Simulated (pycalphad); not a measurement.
Effect of Mg content in Cu-Mg

Computed with pycalphad from the COST 507 light-alloy database (1999), at 1 atm. These are 1990s assessments: newer ones move some temperatures and phases. Amounts are mole fractions of atoms.

Problem. One of these alloys has its liquidus at 560 °C, its solidus at 552 °C, and holds CUMG2 0.85, LAVES_C15 0.15 at 302 °C. Which?
A) Cu-61.7Mg (at.%)
B) Cu-46.27Mg (at.%)
C) Cu-15.42Mg (at.%)
D) Cu-92.55Mg (at.%)

Solution. A, Cu-61.7Mg (at.%). The others: Cu-15.42Mg (at.%), liquidus 835, solidus 725; Cu-46.27Mg (at.%), liquidus 729, solidus 552; Cu-92.55Mg (at.%), liquidus 583, solidus 487

Database names, with the compositions (at.%) that they take in these runs: LAVES_C15: Cu 64-69 Mg 31-36; CUMG2: Mg 67 Cu 33.
